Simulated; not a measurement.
# ScBe, from a guessed structure to a relaxed one

Starting from a made-up structure for ScBe, the aim is the relaxed cell, its shortest contacts and, where a second run follows, its electronic structure.

Main program and level: unnamed code; DFT, PBE, plane-wave PAW, default files, scalar-relativistic, no spin, cell and ions relaxed at zero pressure, in the first sound run; inputs show where later runs differ.

**1. Set-up**

The structure is orthorhombic, space group Pmma (No. 51). Conventional cell: a = 4.508 Å, b = 2.957 Å, c = 4.655 Å, α = 90.00°, β = 90.00°, γ = 90.00°. Nearest to Sc lie 8 Be at 2.68 to 2.84 Å and 4 Sc at 2.85 to 2.96 Å. Nearest to Be lie 8 Sc at 2.68 to 2.84 Å. Farther neighbours are not listed.

**2. Relaxation of the guess**

The guess takes its coordinates from another compound and its volume from a rule, so the cell and any free coordinates are relaxed together.

input.yaml reads:

```yaml
crystal:
  lattice:
    - [4.508, 0.0, 0.0]
    - [0.0, 2.957, 0.0]
    - [0.0, 0.0, 4.655]
  atoms:
    - { symbol: Sc, position: [0.25, 0.0, 0.6865] }
    - { symbol: Sc, position: [0.75, 0.0, 0.3135] }
    - { symbol: Be, position: [0.25, 0.5, 0.2064] }
    - { symbol: Be, position: [0.75, 0.5, 0.7936] }
kpoints:
  mp_grid: { grid: [6, 9, 6] }
scf:
  occupations: { method: fermi_dirac, width: 0.05 }
hamiltonian:
  xc: pbe
  pseudopotentials: { kind: paw }
relax:
  f_tol: 0.015
  max_steps: 70
  cell: {}
output:
  forces: true
  stress: true
```

Started as:

```
dft run input.yaml --threads 4 --pin off --max-ram 8192MiB --backend cpu --events-out ev --progress --plain --runs-dir out
```

Numbers of over 12 decimals in the logs are rounded to 6 here.

Output:

```text
Engine: dft, aarch64-unknown-linux-gnu
Pseudopotentials: kind: paw
Pseudopotential: Sc, paw, valence charge 11, recommended cutoff 420 eV (normal), Sc.paw
Pseudopotential: Be, paw, valence charge 2, recommended cutoff 420 eV (normal), Be.paw
Functional definition: PBE
  parameter kappa = 0.804
  parameter beta = 0.066725
  exchange = pbe_x(kappa = kappa, mu = beta*pi^2/3)
  correlation = pbe_c(beta = beta)
Crystal: 4 atoms, lattice volume = 62.052 Å³
Basis set: ecut = 420 eV, 1197 PW (Γ), exchange–correlation on 64×40×64 points (8 copies of the dense FFT grid, shifted against one another)
Bands: 17, of which v1, the nominal top of the filled ones, is band 13 counted from 1 (12 counted from 0)
Symmetry: 8 space group operations
Space group: Pmma (ITA 51), of the structure as read, at distance tolerance 4.0e-5 Å
k-points: 80 of 324
Non-local potential: Sc, projectors of the file, l = 0: 3, l = 1: 2, l = 2: 3, l = 3: 1
Non-local potential: Be, projectors of the file, l = 0: 2, l = 1: 2, l = 2: 1
PAW form: soft (Blöchl's): semilocal exchange-correlation on the pseudo side does not see the compensation charge
PAW one-centre angular grid: Sc, 590 points (default); XC on 64 Gauss nodes
PAW one-centre angular grid: Be, 110 points (default); XC on 64 Gauss nodes
Initial density: superposition of atomic densities (neutral atoms: chi_scale 0, normalization atom), corrected by the library's trained network
Initial wavefunctions: pseudopotential atomic-orbital guess
Functional: x = pbe(κ = 0.804, μ = 0.219515), c = pbe(β = 0.066725)
SCF iter   1: F=—  HF=-4456.854647 eV  |F-HF|=—  |Δ(HF+E_count)|=         —  Δρ=3.49e-3  dr2=1.54e-2  ethr=1.77e-3  ⟨swp⟩=4.4  Hψ=6349  notcnv=0
preconditioner: auto → Kerker (q_TF=auto, 2.360 Å⁻¹)  [metal: Δε(μ)=0.003 eV  Ē_g=3.563 eV  σ=0.050 eV  W_gap=0.01  n_scr=10 (ndim 8)  ℏωp=14.9 eV  f_vac=0.000  D(μ)=3.58/eV (n_scr^D=38)]
SCF iter   2: F=—  HF=-4456.850891 eV  |F-HF|=—  |Δ(HF+E_count)|=   3.76e-3  Δρ=1.82e-3  dr2=4.17e-3  ethr=5.93e-5  ⟨swp⟩=1.5  Hψ=2058  notcnv=0
SCF iter   3: F=—  HF=-4456.850068 eV  |F-HF|=—  |Δ(HF+E_count)|=   8.23e-4  Δρ=4.83e-4  dr2=2.82e-4  ethr=1.61e-5  ⟨swp⟩=2.0  Hψ=1651  notcnv=0
SCF iter   4: F=—  HF=-4456.850010 eV  |F-HF|=—  |Δ(HF+E_count)|=   5.77e-5  Δρ=8.12e-5  dr2=5.25e-6  ethr=1.09e-6  ⟨swp⟩=2.0  Hψ=1728  notcnv=0
SCF iter   5: F=—  HF=-4456.849935 eV  |F-HF|=—  |Δ(HF+E_count)|=   7.51e-5  Δρ=2.03e-5  dr2=1.99e-7  ethr=2.02e-8  ⟨swp⟩=2.0  Hψ=1740  notcnv=0
SCF iter   6: F=-4456.849935 eV  HF=-4456.849935 eV  |F-HF|=8.01e-9  |Δ(HF+E_count)|=   8.35e-9  Δρ=5.13e-6  dr2=1.81e-8  ethr=3.85e-10  ⟨swp⟩=3.3  Hψ=3853  notcnv=0
SCF 1 converged in 6 iterations: F = -4456.849935 eV  dr2 = 1.81e-8
  greatest PAW one-centre occupation: 0.998 electrons in one spin orbital (limit 2), on the Sc atom at site 1 (counted from 0), in its partial waves of l = 0
relax step   1: F+E_penalty+E_count = -4456.84993500 eV  Δ(F+E_penalty+E_count) = +0.000e0 eV  max|allowed force component| = 1.634e0 eV/Å  Δτ_max = 0.0000 Å  P = +2.997 GPa  Ω = 62.052 Å³  (6 SCF iters, dr2 threshold 1.00e-7 eV, accepted)
Crystal: 4 atoms, lattice volume = 62.812 Å³
Basis set: ecut = 420 eV, 1215 PW (Γ), exchange–correlation on 64×40×64 points (8 copies of the dense FFT grid, shifted against one another)
Initial density: handed on by an earlier stage of this run
Initial wavefunctions: those handed on with the density
iter 1 solved again at ethr=2.49e-3 eV; its pass at ethr=3.10e-3 eV (dr2=6.47e-1 eV) is discarded
SCF iter   1: F=—  HF=-4457.373669 eV  |F-HF|=—  |Δ(HF+E_count)|=         —  Δρ=1.71e-2  dr2=6.46e-1  ethr=2.49e-3  ⟨swp⟩=1.0  Hψ=9715  notcnv=0
preconditioner: auto → Kerker (q_TF=auto, 2.355 Å⁻¹)  [metal: Δε(μ)=0.005 eV  Ē_g=3.665 eV  σ=0.050 eV  W_gap=0.03  n_scr=10 (ndim 8)  ℏωp=14.8 eV  f_vac=0.000  D(μ)=4.03/eV (n_scr^D=38)]
SCF iter   2: F=—  HF=-4457.263859 eV  |F-HF|=—  |Δ(HF+E_count)|=   1.10e-1  Δρ=1.09e-2  dr2=2.78e-1  ethr=2.48e-3  ⟨swp⟩=1.1  Hψ=1374  notcnv=0
SCF iter   3: F=—  HF=-4457.179863 eV  |F-HF|=—  |Δ(HF+E_count)|=   8.40e-2  Δρ=1.09e-3  dr2=8.37e-4  ethr=1.07e-3  ⟨swp⟩=2.0  Hψ=2070  notcnv=0
SCF iter   4: F=—  HF=-4457.179487 eV  |F-HF|=—  |Δ(HF+E_count)|=   3.76e-4  Δρ=3.26e-4  dr2=7.90e-5  ethr=3.22e-6  ⟨swp⟩=2.3  Hψ=2220  notcnv=0
SCF iter   5: F=—  HF=-4457.179605 eV  |F-HF|=—  |Δ(HF+E_count)|=   1.18e-4  Δρ=7.80e-5  dr2=3.67e-6  ethr=3.04e-7  ⟨swp⟩=2.1  Hψ=1727  notcnv=0
SCF iter   6: F=-4457.179605 eV  HF=-4457.179605 eV  |F-HF|=4.69e-8  |Δ(HF+E_count)|=   5.06e-7  Δρ=1.61e-5  dr2=1.13e-7  ethr=1.54e-9  ⟨swp⟩=4.0  Hψ=4621  notcnv=0
SCF 2 converged in 6 iterations: F = -4457.179605 eV  dr2 = 1.13e-7
relax step   2: F+E_penalty+E_count = -4457.17960462 eV  Δ(F+E_penalty+E_count) = -3.297e-1 eV  max|allowed force component| = 4.068e-1 eV/Å  Δτ_max = 0.1949 Å  P = +1.273 GPa  Ω = 62.812 Å³  energy of the carried Pulay correction = -1.508e-4 eV  (6 SCF iters, dr2 threshold 4.00e-7 eV, accepted)
Crystal: 4 atoms, lattice volume = 63.194 Å³
Basis set: ecut = 420 eV, 1223 PW (Γ), exchange–correlation on 64×40×64 points (8 copies of the dense FFT grid, shifted against one another)
iter 1 solved again at ethr=7.08e-5 eV; its pass at ethr=3.10e-3 eV (dr2=1.84e-2 eV) is discarded
SCF iter   1: F=—  HF=-4457.280613 eV  |F-HF|=—  |Δ(HF+E_count)|=         —  Δρ=3.51e-3  dr2=1.87e-2  ethr=7.08e-5  ⟨swp⟩=1.0  Hψ=9065  notcnv=0
preconditioner: auto → Kerker (q_TF=auto, 2.353 Å⁻¹)  [metal: Δε(μ)=0.002 eV  Ē_g=3.596 eV  σ=0.050 eV  W_gap=0.01  n_scr=10 (ndim 8)  ℏωp=14.8 eV  f_vac=0.000  D(μ)=3.91/eV (n_scr^D=38)]
SCF iter   2: F=—  HF=-4457.277359 eV  |F-HF|=—  |Δ(HF+E_count)|=   3.25e-3  Δρ=2.17e-3  dr2=7.89e-3  ethr=7.08e-5  ⟨swp⟩=1.0  Hψ=1360  notcnv=0
SCF iter   3: F=—  HF=-4457.275013 eV  |F-HF|=—  |Δ(HF+E_count)|=   2.35e-3  Δρ=2.83e-4  dr2=5.34e-5  ethr=3.04e-5  ⟨swp⟩=2.0  Hψ=1759  notcnv=0
SCF iter   4: F=—  HF=-4457.275343 eV  |F-HF|=—  |Δ(HF+E_count)|=   3.31e-4  Δρ=5.90e-5  dr2=2.12e-6  ethr=2.06e-7  ⟨swp⟩=2.0  Hψ=1758  notcnv=0
iter 5 did not close the SCF: its close was put off for the readings that it lacked (scf_convergence_deferred on its scf_iter line)
SCF iter   5: F=-4457.275343 eV  HF=-4457.275343 eV  |F-HF|=5.08e-8  |Δ(HF+E_count)|=   3.22e-8  Δρ=1.37e-5  dr2=1.17e-7  ethr=8.14e-9  ⟨swp⟩=2.1  Hψ=1846  notcnv=0
SCF iter   6: F=-4457.275343 eV  HF=-4457.275343 eV  |F-HF|=1.28e-10  |Δ(HF+E_count)|=   1.71e-8  Δρ=3.03e-6  dr2=4.91e-9  ethr=4.52e-10  ⟨swp⟩=1.9  Hψ=4235  notcnv=0
SCF 3 converged in 6 iterations: F = -4457.275343 eV  dr2 = 4.91e-9
relax step   3: F+E_penalty+E_count = -4457.27534315 eV  Δ(F+E_penalty+E_count) = -9.574e-2 eV  max|allowed force component| = 9.565e-2 eV/Å  Δτ_max = 0.0610 Å  P = +0.653 GPa  Ω = 63.194 Å³  energy of the carried Pulay correction = -2.261e-4 eV  (6 SCF iters, dr2 threshold 4.00e-7 eV, accepted)
[...]
relax step   4: F+E_penalty+E_count = -4457.29728834 eV  Δ(F+E_penalty+E_count) = -2.195e-2 eV  max|allowed force component| = 5.621e-2 eV/Å  Δτ_max = 0.0534 Å  P = +0.528 GPa  Ω = 63.377 Å³  energy of the carried Pulay correction = -2.618e-4 eV  (6 SCF iters, dr2 threshold 4.00e-7 eV, accepted)
[...]
relax step   5: F+E_penalty+E_count = -4457.30346484 eV  Δ(F+E_penalty+E_count) = -6.177e-3 eV  max|allowed force component| = 2.713e-2 eV/Å  Δτ_max = 0.0702 Å  P = -0.297 GPa  Ω = 64.093 Å³  energy of the carried Pulay correction = -4.009e-4 eV  (6 SCF iters, dr2 threshold 4.00e-7 eV, accepted)
[...]
relax step   6: F+E_penalty+E_count = -4457.30731907 eV  Δ(F+E_penalty+E_count) = -3.854e-3 eV  max|allowed force component| = 9.969e-3 eV/Å  Δτ_max = 0.0696 Å  P = +0.274 GPa  Ω = 63.689 Å³  energy of the carried Pulay correction = -3.226e-4 eV  (6 SCF iters, dr2 threshold 4.00e-7 eV, accepted)
[...]
relax step   7: F+E_penalty+E_count = -4457.30326729 eV  Δ(F+E_penalty+E_count) = +4.052e-3 eV  max|allowed force component| = 6.456e-2 eV/Å  Δτ_max = 0.0783 Å  P = -0.080 GPa  Ω = 63.972 Å³  energy of the carried Pulay correction = -3.775e-4 eV  (6 SCF iters, dr2 threshold 4.00e-7 eV, rejected (line search))
[...]
relax step   8: F+E_penalty+E_count = -4457.30788161 eV  Δ(F+E_penalty+E_count) = -5.625e-4 eV  max|allowed force component| = 1.409e-3 eV/Å  Δτ_max = 0.0187 Å  P = -0.037 GPa  Ω = 63.938 Å³  energy of the carried Pulay correction = -3.709e-4 eV  (7 SCF iters, accepted)
[...]
relax step   9: F+E_penalty+E_count = -4457.30789570 eV  Δ(F+E_penalty+E_count) = -1.409e-5 eV  max|allowed force component| = 1.446e-4 eV/Å  Δτ_max = 0.0024 Å  P = -0.000 GPa  Ω = 63.908 Å³  energy of the carried Pulay correction = -3.652e-4 eV  (6 SCF iters, dr2 threshold 7.18e-9 eV, accepted)
Basis set: ecut = 420 eV, 1243 PW (Γ), exchange–correlation on 60×48×60 points (8 copies of the dense FFT grid, shifted against one another)
Initial wavefunctions: pseudopotential atomic-orbital guess (no wavefunctions were taken with the density)
iter 1 solved again at ethr=8.12e-9 eV; its pass at ethr=3.10e-3 eV (dr2=2.11e-6 eV) is discarded
SCF iter   1: F=—  HF=-4457.308677 eV  |F-HF|=—  |Δ(HF+E_count)|=         —  Δρ=8.16e-5  dr2=5.21e-7  ethr=8.12e-9  ⟨swp⟩=2.9  Hψ=9727  notcnv=0
preconditioner: auto → Kerker (q_TF=auto, 2.349 Å⁻¹)  [metal: Δε(μ)=0.013 eV  Ē_g=3.598 eV  σ=0.050 eV  W_gap=0.06  n_scr=10 (ndim 8)  ℏωp=14.7 eV  f_vac=0.000  D(μ)=3.59/eV (n_scr^D=38)]
SCF iter   2: F=—  HF=-4457.308405 eV  |F-HF|=—  |Δ(HF+E_count)|=   2.73e-4  Δρ=4.26e-5  dr2=1.37e-7  ethr=2.00e-9  ⟨swp⟩=3.0  Hψ=2511  notcnv=0
SCF iter   3: F=—  HF=-4457.308405 eV  |F-HF|=—  |Δ(HF+E_count)|=   5.30e-7  Δρ=4.19e-6  dr2=1.93e-9  ethr=5.26e-10  ⟨swp⟩=2.1  Hψ=2185  notcnv=0
SCF iter   4: F=—  HF=-4457.308405 eV  |F-HF|=—  |Δ(HF+E_count)|=   5.17e-9  Δρ=6.14e-7  dr2=1.12e-10  ethr=7.44e-12  ⟨swp⟩=2.1  Hψ=2129  notcnv=0
iter 5 did not close the SCF: its close was put off for the readings that it lacked (scf_convergence_deferred on its scf_iter line)
SCF iter   5: F=-4457.308405 eV  HF=-4457.308405 eV  |F-HF|=1.82e-12  |Δ(HF+E_count)|=  7.64e-11  Δρ=9.73e-8  dr2=7.96e-12  ethr=1.00e-12  ⟨swp⟩=1.0  Hψ=1360  notcnv=0
SCF iter   6: F=-4457.308405 eV  HF=-4457.308405 eV  |F-HF|=9.09e-13  |Δ(HF+E_count)|=    0.00e0  Δρ=1.97e-8  dr2=3.75e-13  ethr=1.00e-12  ⟨swp⟩=2.0  Hψ=4090  notcnv=0
SCF 10 converged in 6 iterations: F = -4457.308405 eV  dr2 = 3.75e-13
relax step  10: F+E_penalty+E_count = -4457.30840525 eV  Δ(F+E_penalty+E_count) = -5.096e-4 eV  max|allowed force component| = 1.446e-4 eV/Å  Δτ_max = 0.0000 Å  P = -0.001 GPa  Ω = 63.908 Å³  stress off target by 7.37e-3 GPa  SCF on the basis re-selected at this cell (its energy is not comparable with the rows above)  (6 SCF iters)
basis re-selected at this cell: Δ(F+E_penalty+E_count) = -5.096e-4 eV, ΔP = -0.000 GPa vs the last step (what re-selecting the basis moved, of the pressure what is left beyond the Pulay correction that the steps carried, after the strain that the cell walked since its last selection, with what the two solves' SCF thresholds leave and, on support functions, any second-order correction that the steps lacked; it is no measure of the basis error at this ecutwfc). The dense FFT grid was sized anew with the basis: this SCF ran on 30×24×30 points, the steps before it on 32×20×32, so part of this shift can come from that change (see relax.cell in the input reference). [rest of the remark cut]
SCF converged after 6 iterations
Free energy (F): -4457.308405 eV
Harris-Foulkes:  -4457.308405 eV  (|F-HF|=9.09e-13)
Internal energy: -4457.279872 eV  (E = F + TS)
E sigma→0 (E₀):  -4457.294139 eV
Entropy (-TS):   -0.028533 eV (-7.133 meV/atom)
Fermi energy:    8.814384 eV
--- Per-component energies (eV) ---
  E_band       = -322.283113
  E_kinetic    = 559.138212
  E_local      = -1765.859795  (includes V_loc(G=0)·N_el)
  E_nonlocal   = 174.108975
  E_hartree    = 621.444030
  E_xc         = -246.943054
  E_vxc        = -298.301351  (∫ρ·V_xc dr)
  E_paw        = -2029.679453  (= ΣΔE_a)
  E_vpaw       = -234.257219  (= ΣTr[D̂ρ^β])
  E_aug_tail   = 0.000019  (compensation charges beyond the density's cutoff)
  E_ewald      = -1769.488808
  E_smearing   = -0.028533  (= −TS)
  E_closure    = 0.000000  (closes the sum)
  Σ components = -4457.308405   (vs F -4457.308405, Δ=0.00e0)
--- Forces (eV/Å), atoms counted from 1 ---
  atom   1  Sc     0.00000000     0.00000000     0.00014457
  atom   2  Sc     0.00000000     0.00000000    -0.00014457
  atom   3  Be     0.00000000     0.00000000     0.00008129
  atom   4  Be     0.00000000     0.00000000    -0.00008129
  max |Σ_I F_I| component: 0.00e0 eV/Å
--- Stress (GPa, compression-positive) ---
       -0.002562       0.000000       0.000000
        0.000000       0.007370       0.000000
        0.000000       0.000000      -0.006629
  P = ⅓ Tr σ = -0.0006 GPa (-0.006 kbar)
--- Relaxed structure (9 steps of the walk, 8 accepted, 1 SCFs on fresh bases) ---
  F+E_penalty+E_count = -4457.30840525 eV   max|allowed force component| = 1.446e-4 eV/Å   (the final SCF, on the basis selected at the relaxed cell)
  cell:  # Å, volume = 63.9084 Å³
    - [4.483586, 0.0, 0.0]
    - [0.0, 3.179046, 0.0]
    - [0.0, 0.0, 4.483690]
  atoms:
    - { symbol: Sc, position: [0.25, 0.0, 0.749976] }
    - { symbol: Sc, position: [0.750000, 0.0, 0.250024] }
    - { symbol: Be, position: [0.25, 0.5, 0.249949] }
    - { symbol: Be, position: [0.750000, 0.5, 0.750051] }
```

Wall time 14 s (4 threads of Arm Neoverse V1, shared host); peak memory 0.41 GiB.

The steps of the relaxation:

| step | energy less that of the first step (eV) | largest force component (eV/Å) | pressure (GPa) | volume (Å³) |
| --- | --- | --- | --- | --- |
| 1 | 0.0000 | 1.6335 | 3.00 | 62.05 |
| 2 | -0.3297 | 0.4068 | 1.27 | 62.81 |
| 3 | -0.4254 | 0.0956 | 0.65 | 63.19 |
| 4 | -0.4474 | 0.0562 | 0.53 | 63.38 |
| 5 | -0.4535 | 0.0271 | -0.30 | 64.09 |
| 6 | -0.4574 | 0.0100 | 0.27 | 63.69 |
| 7 | -0.4533 | 0.0646 | -0.08 | 63.97 |
| 8 | -0.4579 | 0.0014 | -0.04 | 63.94 |
| 9 | -0.4580 | 0.0001 | 0.00 | 63.91 |
| 10* | -0.4585 | 0.0001 | 0.00 | 63.91 |

Relaxation steps marked * repeat the geometry before them on a plane-wave basis chosen anew for their cell, so energy and pressure can jump there. Relaxation step 7 was tried and not accepted.

The run keeps the 8 symmetry operations that it works with, so distortions that break them were not tested.

| cell as run | before | after | change |
| --- | --- | --- | --- |
| a (Å) | 4.508 | 4.484 | -0.5 % |
| b (Å) | 2.957 | 3.179 | +7.5 % |
| c (Å) | 4.655 | 4.484 | -3.7 % |
| volume (Å³/atom) | 15.51 | 15.98 | +3.0 % |

The atoms that moved most (Å, as changes of fractional coordinates times the final cell):

| atom | dx | dy | dz | length |
| --- | --- | --- | --- | --- |
| Sc2 | 0.000 | 0.000 | -0.285 | 0.285 |
| Sc1 | 0.000 | 0.000 | 0.285 | 0.285 |
| Be3 | 0.000 | 0.000 | 0.195 | 0.195 |
| Be4 | 0.000 | 0.000 | -0.195 | 0.195 |

Numbers from this step:

| Property | Result |
| --- | --- |
| free energy | -4457.3084 eV |
| energy at zero smearing | -4457.2941 eV |
| smearing term TS | 0.02853 eV |
| Fermi energy | 8.814 eV |
| electrons | 26 |
| symmetry operations | 8 |
| pressure | -6.07e-4 GPa |

The shortest distance of each pair, which need not be the same contact before and after:

| pair | guess (Å) | relaxed (Å) |
| --- | --- | --- |
| Be–Sc | 2.680 | 2.748 |
| Be–Be | 2.957 | 3.170 |
| Sc–Sc | 2.845 | 3.170 |

The relaxation ends with a largest force component of 1.5e-4 eV/Å and a pressure of 0.00 GPa.

[end of part 1 of 2]

[Logs are printed without paths, hosts, clocks, repeated set-up lines and the standing remarks that a program may print on its own settings, such as how far it seeks lower states.]

[Hosts, paths, dates, database ids (printed as entryN), source tags and the programs' standing remarks are cut or masked in the printed files.]
